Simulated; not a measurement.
# NaFeN (P6_3mc): a many-body input that goes wrong, and its mend

A first try at the lowest exciton of NaFeN (P6_3mc), what the program said, and an input that works.

Main program and level: unnamed code; Bethe-Salpeter equation with static RPA screening on PBE, plane waves, PAW; PAW set soft_1.

In doubt: one-shot GW on d or f shells is unsure, so the values of those runs are not to be relied on.

## 1. The structure

It takes space group P6_3mc (No. 186, hexagonal). Conventional cell: a = 2.979 Å, b = 2.979 Å, c = 9.678 Å, α = 90.00°, β = 90.00°, γ = 120.00°. Nearest to Na lie 4 N at 2.55 to 2.95 Å and 3 Fe at 2.91 Å and 6 Na at 2.98 Å. Nearest to Fe lie 3 N at 1.78 Å. Nearest to N lie 3 Fe at 1.78 Å and 4 Na at 2.55 to 2.95 Å. Farther neighbours and most contacts between anions are not listed.

As a file:

```
Na Fe N
1.0
     2.97920    0.00000    0.00000
    -1.48960    2.58006    0.00000
     0.00000    0.00000    9.67759
Na Fe N
2 2 2
Direct
  0.66667 0.33333 0.76069
  0.33333 0.66667 0.26069
  0.00000 0.00000 0.51817
  0.00000 0.00000 0.01817
  0.33333 0.66667 0.56578
  0.66667 0.33333 0.06578
```

The cell and positions are those that the Materials Project relaxed with its own functionals (PBE, PBE+U or r2SCAN), kept fixed. The default PAW set here is soft_1. Its files were made with PBE.

## 2. First try

input.yaml

```yaml
crystal:
  lattice:
    - [2.9791986867, 0.0, 0.0]
    - [-1.4895993434, 2.5800617456, 0.0]
    - [0.0, 0.0, 9.67759076]
  atoms:
    - { symbol: Na, position: [0.66666667, 0.33333333, 0.76069016] }
    - { symbol: Na, position: [0.33333333, 0.66666667, 0.26069016] }
    - { symbol: Fe, position: [0.0, 0.0, 0.51816637] }
    - { symbol: Fe, position: [0.0, 0.0, 0.01816637] }
    - { symbol: "N", position: [0.33333333, 0.66666667, 0.56578347] }
    - { symbol: "N", position: [0.66666667, 0.33333333, 0.06578347] }
kpoints:
  mp_grid: { grid: [6, 6, 2] }
hamiltonian:
  xc: pbe
  pseudopotentials: { kind: paw, paw: { folder: soft_1 } }
scf:
  occupations: { method: fixed }
gw:
  n_empty_bands: 78
  ecut_chi: 60
  qp_bands: [v2, c2]
  qp_kpoints: band_edges
  screening: { model: contour_deformation }
  q_mesh: [1, 1, 1]
  bse: { transition_bands: [v2, c2] }
```

Launch:

```bash
$ dft run input.yaml --threads 3 --pin off --max-ram 92160MiB --backend cpu --events-out ev --progress --plain --runs-dir out
```

Numbers of over 12 decimals in the logs are rounded to 6 here.

Output:

```text
Error: inconsistent input (gw.bse, gw.q_mesh): the BSE direct kernel pairs every (k, k′) transition, so its q = k − k′ transfer set is the full k-mesh — a coarser gw.q_mesh cannot host it; drop q_mesh (the screening then runs on the k-mesh) or drop the bse: block
```

Run time: 0.06 s. Hardware: 3 threads of AMD EPYC 7R13 (Zen 3), shared host; peak memory 0.038 GiB.

**Diagnosis.**

The run ended with an error.

The program's message: “Error: inconsistent input (gw.bse, gw.q_mesh): the BSE direct kernel pairs every (k, k′) transition, so its q = k − k′ transfer set is the full k-mesh — a coarser gw.q_mesh cannot host it; drop q_mesh …”

The fault: q mesh beside excitons. The electron-hole kernel needs every transfer of the k mesh.

## 3. A better input

Optical absorption needs the electron-hole interaction, solved here in a basis of vertical transitions on the mesh. The screening is rebuilt for this mesh, statically, with 120 empty bands and 150 eV, which need not match the G0W0 run that gave the shift.

input.yaml, the sections that differ from step 2:

```yaml
kpoints:
  mp_grid: { grid: [9, 9, 2] }
gw:
  n_empty_bands: 120
  ecut_chi: 150
  qp_bands: [v1, c1]
  qp_kpoints: []
  bse:
    transition_bands: [v9, c6]
    qp_source: scissors
    spin: both
    broadening: 0.15
    e_max: 7
    de: 0.05
    n_excitons: 12
    scissors: 0.21
# crystal, hamiltonian, scf: as in step 2
```

Launch:

```bash
$ dft run input.yaml --threads 3 --pin off --max-ram 92160MiB --backend cuda --events-out ev --progress --plain --runs-dir out --devices 1 --max-vram 13GiB
```

Output:

```text
GPUs: using 1 of 1 available (devices: 1).
[...]
device memory: the entry about to start is reckoned to put 1.1 GiB on a device that reports 47.6 GiB free (of which the cap on the GPU budget leaves the run 13.0 GiB)
GPU FFT provider: cuFFT
GPU libraries: cuBLAS 13.8.2, cuFFT 12.4.0, cuSOLVER 12.3.4
Crystal: 6 atoms, lattice volume = 74.387 Å³
Basis set: ecut = 420 eV, 1401 PW (Γ)
Bands: 36, of which v1, the nominal top of the filled ones, is band 30 counted from 1 (29 counted from 0)
Symmetry: 12 space group operations
[...]
k-points: 24 of 162
[...]
GPU buffer pool allocated for 28800 grid points (all kernels)
GPU transforms: local potential and band sums: pruned to the plane-wave sphere, on 20×20×72
[...]
SCF iter   1: F=—  HF=-12703.144443 eV  |F-HF|=—  |Δ(HF+E_count)|=         —  Δρ=7.97e-2  dr2=2.82e0  ethr=3.10e-3  ⟨swp⟩=4.0  Hψ=2544  notcnv=0  defer=48
[...]
no quasiparticle row is asked (gw.qp_kpoints: []): no self-energy is formed
--- BSE, the full Hamiltonian: transition bands 22..36 (1-based), QP source scissors Δ = 0.2100 eV, η = 0.1500 eV ---
  direct gap over the transition bands E_g = 0.8936 eV
  independent-particle ε₂ (isotropic): the first peak in photon energy that reaches 0.5 of the largest value on the photon grid stands at 1.7000 eV
  singlet: D = 9234 transitions (at most N_k N_v N_c = 162·10·6), matrices of 113.70 MB by symmetry, their asymmetry as assembled 1.46e-13
    solver: dense (9234 poles)
    ε₂ (isotropic): the first peak in photon energy that reaches 0.5 of the largest value on the photon grid stands at 1.5000 eV
    lowest excitons Ω (binding E_g − Ω): Ω1 = 0.7588 eV (0.1348 eV) Ω2 = 0.7588 eV (0.1348 eV) Ω3 = 0.7589 eV (0.1347 eV)
  triplet (exchange-off; dark — its exciton energies are the physical product): D = 9234 transitions (at most N_k N_v N_c = 162·10·6), matrices of 113.70 MB by symmetry, their asymmetry as assembled 1.46e-13
    solver: dense (9234 poles)
[...]
[key lines of the parts left out:]
SCF converged after 9 iterations
Free energy (F): -12702.298950 eV
Fermi energy:    9.881261 eV
```

It took 50 s on 1 × NVIDIA H100 80GB HBM3 (shared by 6 runs) with 3 threads; peak memory 2.1 GiB; 1.7 min of CPU time.

Numbers from this step:

- RPA ε∞ on this mesh (eigenvalues): 5.982, 32.47, 32.47
- lowest singlet exciton: 0.7588 eV
- binding of the lowest state below the direct gap: 0.1348 eV
- first strong exciton (over a fiftieth of the strongest listed): 0.7588 eV
- direct gap of the transition levels: 0.8936 eV
- transitions in the window: 9234
- lowest triplet exciton: 0.7358 eV
- triplet binding: 0.1577 eV

The binding is 0.99 times the screened Coulomb term of one mesh cell (0.14 eV), so it is not shown settled. The estimate is rough where screening is anisotropic.

The lowest singlet stands at 0.759 eV, 0.135 eV under the least direct gap on its mesh.

## 4. What came out

- first try: refused after 0.06 s
- better run: lowest singlet 0.76 eV (9×9×2 mesh, bands v9 to c6, scissors 0.21 eV, screening to 150 eV, broadening 0.15 eV)

In words: Without the fault the step runs. The lowest singlet lies at 0.759 eV, 0.135 eV below the direct gap of 0.894 eV and is bright. The runs have no spin polarisation. For a closed low-spin shell that is the natural state; where a d or f shell is open it is a constraint, and the gap is then not the crystal's own. With d states at the gap, one-shot GW leans hard on its start.

[Paths, hosts, dates, memory and timing lines, banners, echoed tables and standing remarks are left out of the program output.]

[Logs are printed without paths, hosts, clocks, repeated set-up lines and the standing remarks that a program may print on its own settings, such as how far it seeks lower states.]

[Runs of the session that timed out or met a known fault of the program may be left out.]

[Cells called generated may have been cut or substituted from an entry of the Crystallography Open Database or the Materials Project.]

[Hosts, paths, dates, database ids (printed as entryN), source tags and the programs' standing remarks are cut or masked in the printed files.]
